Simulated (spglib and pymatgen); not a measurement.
Space group P-1 (No. 2); a = 7.1880 Å, b = 11.5686 Å, c = 12.0705 Å, α = 71.53°, β = 87.68°, γ = 83.72°

| atom | site | symmetry | x | y | z |
|---|---|---|---|---|---|
| Rb | 2i | 1 | 0.2639 | 0.3761 | 0.2767 |
| Rb | 2i | 1 | 0.2479 | 0.8454 | 0.1427 |
| Rb | 2i | 1 | 0.2485 | 0.3496 | 0.6508 |
| Rb | 2i | 1 | 0.6844 | 0.0973 | 0.2496 |
| Li | 2i | 1 | 0.1768 | 0.0113 | 0.4153 |
| Li | 2i | 1 | 0.7782 | 0.4782 | 0.0709 |
| Nb | 2i | 1 | 0.2178 | 0.2308 | 0.0144 |
| Nb | 2i | 1 | 0.2243 | 0.7274 | 0.5144 |
| S | 2i | 1 | 0.7620 | 0.3788 | 0.2897 |
| S | 2i | 1 | 0.2527 | 0.5997 | 0.4029 |
| S | 2i | 1 | 0.0529 | 0.1465 | 0.5323 |
| S | 2i | 1 | 0.5455 | 0.1437 | 0.5314 |
| S | 2i | 1 | 0.0319 | 0.6263 | 0.0597 |
| S | 2i | 1 | 0.2679 | 0.1054 | 0.9010 |
| S | 2i | 1 | 0.4680 | 0.3401 | 0.0058 |
| S | 2i | 1 | 0.1709 | 0.1175 | 0.2053 |

Primitive lattice vectors (Å):
```
 7.1880   0.0000   0.0000
 1.2655  11.4991   0.0000
 0.4876   3.7939  11.4483
```

**Question.** Compute the reciprocal basis b1, b2, b3 (a_i·b_j = 2π δ_ij).

**Answer.** rows in 1/Å:
```
 0.8741  -0.0962  -0.0053
 0.0000   0.5464  -0.1811
 0.0000   0.0000   0.5488
```

Zone volume 0.2621 Å⁻³.

**Question.** Reduce the Γ-centred 6×4×4 Monkhorst–Pack mesh by symmetry and time reversal: how many points are left?

**Answer.** 52 of 96.

The structure is the DFT-relaxed one (GGA, GGA+U or r2SCAN) of Materials Project entry mp-553962. Worked out with spglib and pymatgen to 0.01 Å.
